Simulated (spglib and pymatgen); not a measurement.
## LuGePd structure problem

```xyz
18
Lattice="-2.1849 10.3312 3.8046 2.1849 -10.3312 3.8046 2.1849 10.3312 -3.8046" Properties=species:S:1:pos:R:3 pbc="T T T"
Lu     0.0000     0.0000     3.5436
Lu     0.0000     6.8806     3.5322
Lu     2.1849     3.4506    -0.2724
Lu     2.1849     0.0000     0.3690
Lu     0.0000     3.4403     4.1250
Lu     2.1849     6.8909     0.3204
Ge     0.0000     1.3575     6.4557
Ge     2.1849     8.9737     2.6511
Ge     0.0000     4.8970     1.2106
Ge     0.0000    15.7654     1.2106
Ge     2.1849    -1.9030     2.6298
Ge     2.1849     1.9030     2.6298
Pd     0.0000     2.1716     1.3271
Pd     2.1849     8.1596    -2.4776
Pd     2.1849    -4.7916     2.5240
Pd     2.1849     4.7916     2.5240
Pd     0.0000     8.8311     1.3583
Pd     0.0000    11.8313     1.3583
```

Task: Determine the space group and list the independent atoms.

Result: Orthorhombic, point group mm2, Pearson symbol oI36; the primitive cell holds 18 atoms. Sites, in one of the equivalent choices of origin:

Space group Imm2 (No. 44); a = 4.3699 Å, b = 20.6624 Å, c = 7.6093 Å, α = β = γ = 90.00°

```tsv
atom	site	symmetry	x	y	z
Lu	2a	mm2	0.0000	0.0000	0.4657
Lu	4d	m..	0.0000	0.3330	0.4642
Lu	2b	mm2	0.5000	0.0000	0.0485
Lu	4d	m..	0.0000	0.1665	0.5421
Ge	4d	m..	0.0000	0.0657	0.8484
Ge	4d	m..	0.0000	0.2370	0.1591
Ge	4d	m..	0.5000	0.0921	0.3456
Pd	4d	m..	0.0000	0.1051	0.1744
Pd	4d	m..	0.5000	0.2319	0.3317
Pd	4d	m..	0.0000	0.4274	0.1785
```

Coordinates from mp-1106214 of the Materials Project (computed, not measured). Analysis: spglib and pymatgen, 0.01 Å.
